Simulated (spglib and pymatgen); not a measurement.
**Ta2Tl3Cu3S8: one structure**

Space group C2 (No. 5); a = 19.832 Å, b = 5.585 Å, c = 7.442 Å, α = 90.00°, β = 96.43°, γ = 90.00°

| atom | site | symmetry | x | y | z |
|---|---|---|---|---|---|
| Ta | 4c | 1 | 0.3701 | 0.2292 | 0.3103 |
| Tl | 4c | 1 | 0.1832 | 0.5053 | 0.2122 |
| Tl | 2a | 2 | 0.0000 | 0.9878 | 0.0000 |
| Cu | 2b | 2 | 0.5000 | 0.2316 | 0.5000 |
| Cu | 4c | 1 | 0.1255 | 0.2293 | 0.6803 |
| S | 4c | 1 | 0.2157 | 0.4781 | 0.6284 |
| S | 4c | 1 | 0.4063 | 0.4617 | 0.5599 |
| S | 4c | 1 | 0.3365 | 0.4841 | 0.0740 |
| S | 4c | 1 | 0.0391 | 0.4958 | 0.7529 |

### Question
Which reflections appear in the electron diffraction pattern down [100]?

### Answer
one of each Friedel pair, out to 0.65 1/Å (kinematic intensities, thin crystal, no double diffraction; above 0.5 % of the strongest):

| hkl | g (1/Å) | d (Å) | I (%) |
|---|---|---|---|
| 001 | 0.135 | 7.395 | 12 |
| 002 | 0.270 | 3.698 | 64 |
| 020 | 0.358 | 2.792 | 100 |
| 021 | 0.383 | 2.612 | 61 |
| 0 2 -1 | 0.383 | 2.612 | 61 |
| 003 | 0.406 | 2.465 | 44 |
| 022 | 0.449 | 2.228 | 13 |
| 0 2 -2 | 0.449 | 2.228 | 13 |
| 004 | 0.541 | 1.849 | 35 |
| 023 | 0.541 | 1.848 | 25 |
| 0 2 -3 | 0.541 | 1.848 | 25 |
| 024 | 0.649 | 1.542 | 12 |
| 0 2 -4 | 0.649 | 1.542 | 12 |

Coordinates from mp-554994 of the Materials Project (computed, not measured). Analysis: spglib and pymatgen, 0.01 Å.
